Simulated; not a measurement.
A self-consistent single point of a (100) slab of SrZrO3 (parent structure as set up here; 10 atoms in the cell) with the unnamed code

Method: PBE (plane waves, PAW; the unnamed code).

This input was run:

Input for the unnamed code:
```yaml
crystal:
  lattice:
    - [4.037435, 0.000000, 0.000000]
    - [0.000000, 4.037435, 0.000000]
    - [0.000000, 0.000000, 20.056100]
  atoms:
    - { symbol: Sr, position: [0.000000, 0.000000, 0.449674] }
    - { symbol: Sr, position: [0.000000, 0.000000, 0.650979] }
    - { symbol: Zr, position: [0.500000, 0.500000, 0.349021] }
    - { symbol: Zr, position: [0.500000, 0.500000, 0.550326] }
    - { symbol: O, position: [0.500000, 0.500000, 0.449674] }
    - { symbol: O, position: [0.500000, 0.000000, 0.349021] }
    - { symbol: O, position: [0.000000, 0.500000, 0.349021] }
    - { symbol: O, position: [0.500000, 0.500000, 0.650979] }
    - { symbol: O, position: [0.500000, 0.000000, 0.550326] }
    - { symbol: O, position: [0.000000, 0.500000, 0.550326] }
basis:
  ecutwfc: 30.9 Ry
kpoints:
  mp_grid: { grid: [7, 7, 1] }
hamiltonian:
  xc: pbe
  pseudopotentials: { kind: paw }
scf:
  occupations: { method: fermi_dirac, width: 0.0073 Ry }
output:
  forces: true
  eigenvalues: true
  stress: true
```

Output (repeated stretches shortened):

```
WARN dft: RAYON_NUM_THREADS=1 ignored (pool sized by the plan → 1); use --threads N
Pseudopotentials: kind: paw
Pseudopotential: Sr, paw, valence charge 10
Pseudopotential: Zr, paw, valence charge 12
Pseudopotential: O, paw, valence charge 6
Crystal: 10 atoms, lattice volume = 326.932 Å³
Basis set: ecut = 420.4159175005146 eV, 6427 PW (Γ), exchange–correlation on 60×60×270 points (8 copies of the dense FFT grid, shifted against one another)
Bands: 50, of which v1, the nominal top of the filled ones, is band 40 counted from 1 (39 counted from 0)
Symmetry: 8 space group operations
Space group: P4mm (ITA 99), of the structure as read, at distance tolerance 6.9e-5 Å
k-points: 10 of 49
Initial density: superposition of atomic densities (neutral atoms: chi_scale 0, normalization atom), corrected by the library's trained network
Initial wavefunctions: pseudopotential atomic-orbital guess
Eigensolver: davidson
Functional: x = pbe(κ = 0.804, μ = 0.2195149727645171), c = pbe(β = 0.06672455060314922)
SCF iter   1: F=—  HF=-18875.683346 eV  |F-HF|=—  |Δ(HF+E_count)|=         —  Δρ=1.65e-3  dr2=5.52e-2  ethr=1.77e-3  ⟨swp⟩=12.8  Hψ=2872  notcnv=0
all-band conjugate gradients solve this SCF's bands
preconditioner: auto → Resta (q_TF=auto, 2.158 Å⁻¹)
SCF iter   2: F=—  HF=-18875.675810 eV  |F-HF|=—  |Δ(HF+E_count)|=   7.54e-3  Δρ=1.10e-3  dr2=7.48e-3  ethr=6.90e-5  ⟨swp⟩=2.4  Hψ=891  notcnv=0  defer=8
SCF iter   3: F=—  HF=-18875.675601 eV  |F-HF|=—  |Δ(HF+E_count)|=   2.09e-4  Δρ=8.50e-4  dr2=2.51e-3  ethr=9.35e-6  ⟨swp⟩=2.1  Hψ=778  notcnv=0  defer=8
SCF iter   4: F=—  HF=-18875.675354 eV  |F-HF|=—  |Δ(HF+E_count)|=   2.48e-4  Δρ=2.89e-4  dr2=2.97e-4  ethr=3.14e-6  ⟨swp⟩=2.0  Hψ=717  notcnv=0  defer=8
SCF iter   5: F=—  HF=-18875.675392 eV  |F-HF|=—  |Δ(HF+E_count)|=   3.86e-5  Δρ=1.45e-4  dr2=6.41e-5  ethr=3.72e-7  ⟨swp⟩=2.0  Hψ=693  notcnv=0  defer=8
SCF iter   6: F=—  HF=-18875.675490 eV  |F-HF|=—  |Δ(HF+E_count)|=   9.78e-5  Δρ=4.32e-5  dr2=6.49e-6  ethr=8.02e-8  ⟨swp⟩=2.0  Hψ=822  notcnv=0  defer=18
SCF iter   7: F=—  HF=-18875.675491 eV  |F-HF|=—  |Δ(HF+E_count)|=   1.41e-6  Δρ=1.31e-5  dr2=5.30e-7  ethr=8.11e-9  ⟨swp⟩=2.2  Hψ=651  notcnv=0  defer=18
SCF iter   8: F=—  HF=-18875.675492 eV  |F-HF|=—  |Δ(HF+E_count)|=   4.24e-7  Δρ=7.09e-6  dr2=1.40e-7  ethr=1.25e-10  ⟨swp⟩=17.2  Hψ=2998  notcnv=0
SCF iter   9: F=-18875.675492 eV  HF=-18875.675492 eV  |F-HF|=4.24e-9  |Δ(HF+E_count)|=   2.43e-9  Δρ=2.51e-6  dr2=1.60e-8  ethr=1.25e-10  ⟨swp⟩=7.2  Hψ=1905  notcnv=0
SCF 1 converged in 9 iterations: F = -18875.675492 eV  dr2 = 1.60e-8
SCF converged after 9 iterations
Free energy (F): -18875.675492 eV
Harris-Foulkes:  -18875.675492 eV  (|F-HF|=4.24e-9)
Internal energy: -18875.675412 eV  (E = F + TS)
E sigma→0 (E₀):  -18875.675452 eV
Entropy (-TS):   -0.000080 eV (-0.008 meV/atom)
Fermi energy:    3.184127 eV
--- Per-component energies (eV) ---
  E_band       = -930.485569
  E_kinetic    = 2226.244875
  E_local      = -48123.139509  (includes V_loc(G=0)·N_el)
  E_nonlocal   = 842.411279
  E_hartree    = 22930.055821
  E_xc         = -1122.170389
  E_vxc        = -1283.067868  (∫ρ·V_xc dr)
  E_paw        = -12243.552250  (= ΣΔE_a)
  E_vpaw       = -453.053581  (= ΣTr[D̂ρ^β])
  E_aug_tail   = 0.014658  (compensation charges beyond the density's cutoff)
  E_ewald      = 16614.460104
  E_smearing   = -0.000080  (= −TS)
  E_closure    = 0.000000  (closes the sum)
  Σ components = -18875.675492   (vs F -18875.675492, Δ=0.00e0)
--- Forces (eV/Å), atoms counted from 1 ---
  atom   1  Sr    -0.00000000     0.00000000    -0.72021725
  atom   2  Sr    -0.00000000     0.00000000    -1.14978129
  atom   3  Zr    -0.00000000     0.00000000     0.13440179
  atom   4  Zr     0.00000000     0.00000000     1.03147471
  atom   5  O      0.00000000     0.00000000    -1.46795568
  atom   6  O      0.00000000     0.00000000    -0.01817094
  atom   7  O     -0.00000000     0.00000000    -0.01817094
  atom   8  O      0.00000000     0.00000000     2.23032674
  atom   9  O     -0.00000000     0.00000000    -0.01105445
  atom  10  O     -0.00000000     0.00000000    -0.01105445
  max |Σ_I F_I| component: 2.02e-4 eV/Å
--- Stress (GPa, compression-positive) ---
        4.303909       0.000000       0.000000
        0.000000       4.303909       0.000000
        0.000000       0.000000       3.026876
  P = ⅓ Tr σ = 3.8782 GPa (38.782 kbar)
  The stress holds the Pulay correction. Without it, at fixed plane waves, as pw.x and ABINIT print it: P = 3.6550 GPa
--- Band table (eV; the first three rows and the last of 10) ---
  k-point 0: bands = ["-45.1518", "-44.7737", "-32.5643", "-31.3950", "-23.6630", "-23.2923", "-23.2923", "-23.2823", "-23.1182", "-23.1182", "-15.5715", "-14.8884", "-14.6568", "-14.5362", "-14.4108", "-14.4108", "-14.3169", "-14.1542", "-13.4082", [...]
  k-point 1: bands = ["-45.1509", "-44.7725", "-32.5622", "-31.3927", "-23.6620", "-23.3623", "-23.2905", "-23.2808", "-23.2041", "-23.1158", "-15.4723", "-14.8227", "-14.6876", "-14.5270", "-14.4062", "-14.4031", "-14.2740", "-14.0119", "-13.3921", [...]
  k-point 2: bands = ["-45.1487", "-44.7700", "-32.5576", "-31.3873", "-23.6599", "-23.5118", "-23.3853", "-23.2863", "-23.2774", "-23.1107", "-15.3927", "-14.8660", "-14.6707", "-14.5389", "-14.3957", "-14.3258", "-14.0399", "-13.5776", "-13.3607", [...]
  k-point 9: bands = ["-45.1421", "-44.7623", "-32.5439", "-31.3708", "-23.6463", "-23.6165", "-23.6165", "-23.5112", "-23.5110", "-23.2614", "-14.7550", "-14.6752", "-14.6502", "-14.5348", "-13.8710", "-13.8557", "-13.4659", "-13.3341", "-13.2494", [...]
```

The run converged in 9 iterations.

The starting cell was generated: these elements placed on a structure prototype, without a prior relaxation; it need not be a known phase or ordering of this composition. The slab is cut from that crystal, and its faces are unrelaxed. Spin polarisation is off, though cut faces can carry moments; a gap of a slab can lie between surface states. The two faces of this cut differ, and no dipole correction was used. Forces in this geometry exceed 1 eV/Å.
